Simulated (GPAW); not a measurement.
# Full monolayers on Au(110): dipole and work function

One adsorbate to each surface atom of Au(110). How do the overlayers move the work function, and does the slab's dipole account for it?

How it was computed: GPAW 26.7.0, plane waves with PAW setups, PBE; 5 layers of Au at the tabulated lattice constant, the lower ones held, adsorbate and upper ones relaxed in a 1×1 cell of 11.771 Å², a dipole layer in the vacuum. The dipole counts positive along the outward normal of the covered face; e/ε0 = 180.95 V Å.

The runs, one held back:

| adsorbate | height (Å) | dipole (e Å) | bare face (eV) | covered face (eV) |
| --- | --- | --- | --- | --- |
| Cl | 1.60 | −0.1020 | 5.07 | 6.63 |
| S | 1.94 | −0.0602 | 5.03 | 5.95 |
| B | −0.20 | −0.0147 | 5.10 | 5.32 |
| Si | 1.35 | 0.0242 | 4.89 | 4.51 |
| Li | 2.42 | 0.1054 | 4.90 | 3.28 |
| Mg | 1.09 | 0.1162 | 5.00 | 3.21 |
| La | 2.19 | 0.1299 | 4.99 | 2.99 |
| C | −0.27 | −0.0303 | 5.12 | ? |

**Question.** What is the work function of the face covered with C?

**Working.** A layer of dipoles p on area A makes a potential step of −e p/(ε0 A), so the covered face lies above the bare one by 180.95 × 0.0303 / 11.771 = 0.47 eV, which gives 5.12 + 0.47 = 5.59 eV; the run gives 5.59 eV. Over the whole set the covered face runs from 6.63 eV (Cl) to 2.99 eV (La), while the bare lower face stays between 4.89 and 5.12 eV. Among the 8 single atoms the step follows the electronegativity closely (r = 0.98). The agreement is built in: with a dipole layer the step equals the dipole term up to numerical noise, so it checks the arithmetic, not the physics. B moves the work function against the sign that electronegativity suggests: at a full monolayer the height of the layer and the charge pushed back into the metal count as much as the charge that the atom draws. B ended level with or under the top metal atoms, where a charge makes little dipole along the normal.

**Limits.** One starting site was tried for each adsorbate, and a full monolayer is often more than a real surface holds. 5 layers are thin, so the bare face feels the overlayer. No run was spin-polarised, so magnetic states weren't tested.

Measured cost of this study's runs, whether or not they are used above (GPAW, PBE, 6 atoms, k-mesh 8×11), on shared hosts:

| run | formula | cutoff | hardware | runs | wall time |
| --- | --- | --- | --- | --- | --- |
| relaxation | various | 400 eV to 500 eV | 1 thread of Arm Neoverse V1 | 6 | 36 to 81 min each |
| whole script | various | 400 eV to 500 eV | 1 thread of Arm Neoverse V1 | 6 | 4.6 to 9.1 min each |
| relaxation | Au5S; MgAu5 | 400 eV | 1 thread of Arm Neoverse V2 | 2 | 32 to 43 min each |
| whole script | Au5S; MgAu5 | 400 eV | 1 thread of Arm Neoverse V2 | 2 | 3.8 to 5.5 min each |
